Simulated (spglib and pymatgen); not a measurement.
Pm3Sn: one structure

Space group Pm-3m (No. 221); a = 4.907 Å, b = 4.907 Å, c = 4.907 Å, α = 90.00°, β = 90.00°, γ = 90.00°

| atom | site | symmetry | x | y | z |
|---|---|---|---|---|---|
| Pm | 3c | 4/mm.m | 0.0000 | 0.5000 | 0.5000 |
| Sn | 1a | m-3m | 0.0000 | 0.0000 | 0.0000 |

Q: Which reflections appear in the electron diffraction pattern down [210]?

A: one of each Friedel pair, out to 1.00 1/Å (kinematic intensities, thin crystal, no double diffraction; above 0.5 % of the strongest):

```csv
hkl,g (1/Å),d (Å),I (%)
001,0.204,4.907,0.8
002,0.408,2.454,100
004,0.815,1.227,26
2 -4 0,0.911,1.097,20
2 -4 2,0.998,1.002,16
2 -4 -2,0.998,1.002,16
```

Coordinates from mp-867164 of the Materials Project (computed, not measured). (spglib and pymatgen; tolerance 0.01 Å.)
